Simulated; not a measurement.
A self-consistent single point of SrTiO3 (P1, 5 atoms in the cell) with the unnamed code.

Level of theory: HSE06, default PAW files made with PBE (plane waves; the unnamed code).

```xyz
5
Lattice="3.9127 0.0000 0.0000 0.0000 3.9127 0.0000 0.0000 0.0000 3.9127" Properties=species:S:1:pos:R:3 pbc="T T T"
Sr    -0.0045     0.0041     0.0013
Ti     1.9634     1.9566     1.9655
O      1.9378     0.0084     1.9735
O     -0.0112     1.9176     1.9914
O      1.9835     1.9824    -0.0627
```

Reference input (self-consistent single point, DFT, HSE06, plane waves, default PAW files made with PBE): basis.ecutwfc = 420 eV; kpoints.mp_grid.grid = 4 4 4; hamiltonian.xc = hse06; hamiltonian.pseudopotentials = {kind: paw} (the program's default PAW files); scf.occupations.method = fixed. This run's input differs from it in these lines:

Input for the unnamed code:
```diff
@@ -12,3 +12,3 @@
 basis:
-  ecutwfc: 420.0
+  ecutwfc: 335.0
 kpoints:
```

Log, with long lists cut:

```
   [... inner SCF lines left out ...]
SCF 1 stopped early in 4 iterations: F = -7753.921962 eV  dr2 = 1.03e-4
Functional: x = pbe(κ = 0.804, μ = 0.2195149727645171) + 0.25 (exact − pbe) at short range (hse, ω = 0.20786987370883472 Å⁻¹), c = pbe(β = 0.06672455060314922); HSE06 as pw.x's `hse` composes it (authors' and Libxc's form: `xc: wpbeh`)
Exchange kernel: α = 0.2500, screened, ω = 0.2079 Å⁻¹, Wigner–Seitz truncation, v(0) = 1032.6738 eV·Å³, q-mesh 4×4×4, nearest image of the exchange supercell L = 15.65 Å, pair-density grid 20×20×20, without the augmentation charges, whose exchange [...]
SCF 2 stopped early in 7 iterations: F = -7755.703306 eV  dr2 = 5.57e-6
hybrid outer 1: dexx = +2.831e-2 eV, tail = 9.31e-5 eV
Exchange kernel: α = 0.2500, screened, ω = 0.2079 Å⁻¹, Wigner–Seitz truncation, v(0) = 1032.6738 eV·Å³, q-mesh 4×4×4, nearest image of the exchange supercell L = 15.65 Å, pair-density grid 20×20×20, without the augmentation charges, whose exchange [...]
SCF 3 converged in 6 iterations: F = -7755.702691 eV  dr2 = 5.63e-10
hybrid outer 2: dexx = +2.295e-6 eV, tail = 4.44e-8 eV, Δε = 4.62e-3 eV (about 1.08e-4 eV left of the loop's levels), ΔF = 4.76e-3 eV/Å (tail 7.62e-4)
hybrid SCF converged: 2 outer / 13 inner (+4 warm-up), last move |dexx| = 2.30e-6 eV, tail = 4.44e-8 eV
Stability not checked (fock_operator)
Free energy (F): -7755.702690 eV
Frozen-core exchange: fock
Internal energy: -7755.702690 eV  (E = F + TS)
E sigma→0 (E₀):  -7755.702690 eV
Fermi energy:    8.909989 eV
--- Forces (eV/Å), atoms counted from 1 ---
  atom   1  Sr     0.01927423     0.00365113    -0.08441362
  atom   2  Ti     0.03099033    -0.02339727     0.23816418
  atom   3  O     -0.00472984    -0.14156111    -0.46214490
  atom   4  O      0.11701996     0.19034046    -0.52562991
  atom   5  O     -0.16251361    -0.02904604     0.83408748
--- Stress (GPa, compression-positive) ---
       -2.023883      -0.014648      -0.121239
       -0.014648      -2.099926      -0.000132
       -0.121239      -0.000132      -1.599280
  P = ⅓ Tr σ = -1.9077 GPa (-19.077 kbar)
  The stress holds the Pulay correction. Without it, at fixed plane waves, as pw.x and ABINIT print it: P = -11.3913 GPa
```

The run converged, with 17 iterations in all over 3 SCF loops. Against the reference run the free energy rises by 85.7 meV/atom, the pressure hardly changes (-1.98 to -1.91 GPa), the largest force goes from 0.903 to 0.850 eV/Å and the gap on the mesh goes from 3.346 to 3.333 eV.

The starting cell comes from a database of computed structures (which also holds hypothetical and non-ambient phases and stackings), without a prior relaxation at this level. Its atoms were displaced at random from the sites of space group no. 221. The unnamed code's pressure includes its estimate of the finite-basis (Pulay) stress. Without the estimate this run gives -11.39 GPa. The cutoff lies below the one recommended for these files.

Cost on one core of a shared machine: roughly 50 s.
